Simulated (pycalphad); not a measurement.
Source of the numbers: pycalphad with the COST 507 light-alloy database (1999); pressure 1 atm. The database dates from 1999; later assessments differ in places, in temperatures and in the compounds included. Phase fractions are per mole of atoms.

### Question
Give the equilibrium state of Cr-82.3Al (at.%) at 1150 K.

### Answer
```
T = 1150.00 K, P = 101325 Pa, N = 1 mol of atoms
G = -62839 J/mol, H = 9382 J/mol, S = 62.80 J/(mol K)  (SER reference)
chemical potentials (J/mol): Cr -97120, Al -55466
phase             fraction      x(Cr)      x(Al)
AL4CR               0.5017     0.2000     0.8000
AL11CR2             0.4983     0.1538     0.8462
```

### Question
Give the equilibrium state of Cr-82.3Al (at.%) at 1300 K.

### Answer
```
T = 1300.00 K, P = 101325 Pa, N = 1 mol of atoms
G = -72854 J/mol, H = 31987 J/mol, S = 80.65 J/(mol K)  (SER reference)
chemical potentials (J/mol): Cr -92009, Al -68734
phase             fraction      x(Cr)      x(Al)
LIQUID              0.7697     0.1379     0.8621
AL9CR4_L            0.2303     0.3077     0.6923
```

Database names, with the compositions (at.%) that they take in these runs: AL9CR4_L: Al 69 Cr 31; AL4CR: Al 80 Cr 20; AL11CR2: Al 85 Cr 15.
